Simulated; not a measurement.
Br3Si, SMILES Br[Si](Br)Br, multiplicity 2.

The structure is a stationary point at B3LYP-D3(BJ)/def2-SVP. The isomer is the one that the SMILES or the coordinates give; other isomers of the formula were not compared.

Two levels are set side by side: PBE/def2-SVPD and PBE0/def2-SVPD. Energy differences of separate SCF runs at the same geometry; the states with an electron removed or added have multiplicity 1 and 1. Differences are taken from unrounded values.

| quantity | PBE |
|---|---|
| vertical ionisation energy (eV) | 8.69 |
| vertical electron affinity (eV) | 2.30 |

Problem. These are the PBE values. What does PBE0 give? (An estimate is asked for; the answer gives what the named calculation found.)

Solution. 
| quantity | PBE0 | PBE minus PBE0 |
|---|---|---|
| vertical ionisation energy (eV) | 9.00 | -0.31 |
| vertical electron affinity (eV) | 2.33 | -0.03 |
